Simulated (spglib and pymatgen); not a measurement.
```cif
data_As4Ni2Zr4
_chemical_formula_sum 'Zr4 Ni2 As4'
_space_group_name_H-M_alt 'P63/mmc'
_space_group_IT_number 194
_space_group_name_Hall '-P 6c 2c'
_cell_length_a 3.90835
_cell_length_b 3.90835
_cell_length_c 13.23470
_cell_angle_alpha 90.000
_cell_angle_beta 90.000
_cell_angle_gamma 120.000
loop_
_atom_site_label
_atom_site_type_symbol
_atom_site_symmetry_multiplicity
_atom_site_Wyckoff_symbol
_atom_site_fract_x
_atom_site_fract_y
_atom_site_fract_z
_atom_site_occupancy
Zr1 Zr 4 f 0.66667 0.33333 0.11222 1
Ni1 Ni 2 b 0.00000 0.00000 0.25000 1
As1 As 2 c 0.33333 0.66667 0.25000 1
As2 As 2 a 0.00000 0.00000 0.00000 1
```

Problem. How many optical modes are there at Γ, of which symmetry, and which show in IR and Raman spectra?

Solution. Point group 6/mmm, 10 atoms in the primitive cell, 30 modes. Γ = A1g + 3B1g + E1g + 3E2g + 4A2u + 2B2u + 4E1u + 2E2u. Acoustic: A2u + E1u. IR active: 3A2u + 3E1u. Raman active: A1g + E1g + 3E2g. Silent: 3B1g + 2B2u + 2E2u. (Labels as in phonopy's character tables, standard setting.)

Coordinates from mp-8786 of the Materials Project (computed, not measured). Analysis: spglib and pymatgen, 0.01 Å.
